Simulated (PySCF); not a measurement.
Ligand exchange on a metal centre used in film growth or etching (Zr F-OH). Isolated molecules, 0 K electronic values unless said otherwise. One relaxed conformer stands for each flexible species; it need not be the lowest. In the def2 sets, heavy atoms carry core potentials. All members: neutral, multiplicity 1. Level: TPSSh-D3(BJ)/def2-TZVP // r2SCAN-D4/def2-SVP (PySCF), beside PBE-D3(BJ)/def2-TZVP // r2SCAN-D4/def2-SVP (PySCF) at the same geometries. 

```
species        HOMO–LUMO gap, PBE (eV)  HOMO–LUMO gap, TPSSh-D3(BJ) (eV)
-------------  -----------------------  --------------------------------
[Zr(OH)4]                         6.15                              7.34
[Zr(F)(OH)3]                      6.38                              7.57
[Zr(F)2(OH)2]                     6.75                              8.00
[Zr(F)3(OH)]                      6.85                          withheld
[Zr(F)4]                          7.89                              9.28
```

Q: Fit y = a + b·x, y being the HOMO–LUMO gap at the first level, to the 4 complete rows by least squares, with x = the PBE value in eV. Give a, b and the rms residual, and predict the withheld value.

A: Means of the 4 rows: x̄ = 6.7925, ȳ = 8.0475 eV. Σ(x − x̄)² = 1.7893 and Σ(x − x̄)(y − ȳ) = 2.0062, so b = 1.121 and a = ȳ − b·x̄ = 0.433 eV. The rms residual is 0.010 eV. At x = 6.85 the line gives 8.11 eV. The run for [Zr(F)3(OH)] gave 8.12 eV, so the line is off by 0.01 eV, within twice the rms residual.

Codes: PySCF.
